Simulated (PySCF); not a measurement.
Gas-phase reaction: 2 AlClF + 2 HCl = 2 AlCl2 + 2 F + H2

Energies from PySCF, thermal terms from the rigid-rotor harmonic-oscillator model, ideal gas at 1 bar. The comparison is the NASA 1993 polynomial table, which mixes measured and estimated data. After a fit of one offset per element over all species, the range-separated, M06-2X, PBE0/def2-QZVP and CCSD(T)/def2-TZVPP enthalpies, where run, lie to one side of the table for AlClF (+54 kJ/mol), AlCl2 (+44 kJ/mol): a fault of the table's entry, another state or a shared error of the levels is possible; this was not checked at source. † marks an energy on the PBE0/def2-TZVP geometry and frequencies; other levels use their own. MP2 and CCSD(T) freeze the core. Open shells (unrestricted): AlClF (multiplicity 2), AlCl2 (multiplicity 2), F (multiplicity 2); the rest are closed-shell singlets. Spin-orbit splitting is ignored; it lowers the true energy and changes the entropy of F. B3LYP is the form with VWN-RPA correlation. MP2 isn't extrapolated to the basis-set limit. CCSD(T) isn't extrapolated to the basis-set limit. The table's entry may be an old estimate for AlClF, AlCl2 (not checked at source).

```csv
level,"ΔH°(298 K), kJ"
table,761.8
B3LYP/def2-TZVP†,731.7
CCSD(T)/def2-TZVPP†,730.8
HF/def2-TZVP†,___
M06-2X/def2-TZVP†,725.5
MP2/def2-TZVPP†,___
PBE/def2-SVP,___
PBE/def2-TZVP†,___
PBE0/def2-SVP†,694.4
ωB97M-V/def2-TZVP†,731.0
```

### Question
Complete the blanks.

### Answer

- HF/def2-TZVP†, ΔH°(298 K), kJ: 486.6
- MP2/def2-TZVPP†, ΔH°(298 K), kJ: 783.1
- PBE/def2-SVP, ΔH°(298 K), kJ: 748.6
- PBE/def2-TZVP†, ΔH°(298 K), kJ: 762.9
